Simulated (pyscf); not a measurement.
A first-order saddle from PySCF, ωB97X-D3(BJ)/def2-SVP:

```xyz
22

O     -0.1999     0.6408     3.2524
Si    -0.7028     0.3608     1.6850
O     -1.0184     2.0186     1.3198
O     -2.2671    -0.1115     1.2365
N      0.5161     0.2200     0.3447
Si     0.0191     1.1205    -1.1130
O      0.3207     2.7299    -0.9367
O     -1.5379     0.6960    -1.4244
O      1.0045     0.5520    -2.3095
H      0.1196    -0.1630     3.6735
H     -1.7738     2.3769     1.7977
H     -2.3995    -1.0624     1.1869
H      1.4143     0.5870     0.6713
H     -0.1162     3.0150    -0.1151
H     -2.1146     0.6494    -0.6449
H      1.0981     1.1191    -3.0811
H      0.1647    -2.1239     1.0757
O     -0.3179    -1.5576     2.0456
H     -0.9455    -2.0597     2.5773
H      0.7032    -1.1016     0.0000
O      0.6565    -2.2434     0.0121
H      1.5557    -2.5887     0.0745
```
Charge 0, spin multiplicity 1.

Surface: singlet, charge 0. Lowest wavenumbers (cm⁻¹): 1102i, 36, 62, 80, 99.

Question: What reaction is this the transition state of?

Answer: HO–Si(OH)(OH)–NH–Si(OH)(OH)–OH + water (H₂O) + water (H₂O) ⇌ orthosilicic acid (HO–Si(OH)(OH)–OH) + H₂N–Si(OH)(OH)–OH + water (H₂O), a multi-bond step read from left to right: N–Si, H–O, H–O broken and O–Si, H–N, H–O formed. At ωB97M-D3(BJ)/def2-TZVP it lies +3.6 kcal/mol from the left side and +11.9 kcal/mol from the right (each side as separated species at their lowest minima found). On the reactant side the descent ends in a bound adduct, 23.6 kcal/mol under the separated species and 27.2 kcal/mol under the saddle at ωB97X-D3(BJ)/def2-TZVP. On the product side the descent ends in an adduct with a N–Si contact, 6.6 kcal/mol under the separated species and 16.4 kcal/mol under the saddle at ωB97X-D3(BJ)/def2-TZVP. What is counted as broken (N–Si) persists as a longer contact in the product adduct; parting that adduct is a step of its own. One saddle was located; it need not be the lowest between these sides.
